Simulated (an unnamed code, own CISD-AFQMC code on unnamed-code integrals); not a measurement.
H2GeO, SMILES `[OH][GeH]` (excited triplet; H–O–Ge–H torsion 102°) (charge 0, multiplicity 3). This triplet is an excited state, 1.85 eV above the relaxed singlet at the level frozen-core CCSD(T)/cc-pVTZ // B3LYP-D3(BJ)/def2-TZVP (unnamed code).

Z-matrix (Å, degrees):
```
Ge
O 1 1.8049
H 2 0.9646 1 112.22
H 1 1.5738 2 113.64 3 102.42
```
Charge 0, spin multiplicity 3.

Frozen-core correlation energies in cc-pVDZ at a geometry from B3LYP-D3(BJ)/def2-TZVP, on an HF energy of -2151.30843 Ha (<S^2> = 2.01). Wave-function levels are from the unnamed code, the walk from an own CISD-AFQMC code on the unnamed code integrals (time step 0.005/Ha, trial state from CCSD amplitudes, largest double 0.04).

```csv
level,correlation energy (mHa)
MP2,-272.9
CCSD,-291.3
CCSD(T),-299.0
CCSDT(Q),-300.5
```

Q: What correlation energy does phaseless AFQMC give, and where does it lie among these levels?

A: -299.7 ± 0.3 mHa (one standard error). AFQMC minus each level: MP2 -26.7 mHa, CCSD -8.4 mHa, CCSD(T) -0.7 mHa, CCSDT(Q) +0.8 mHa.
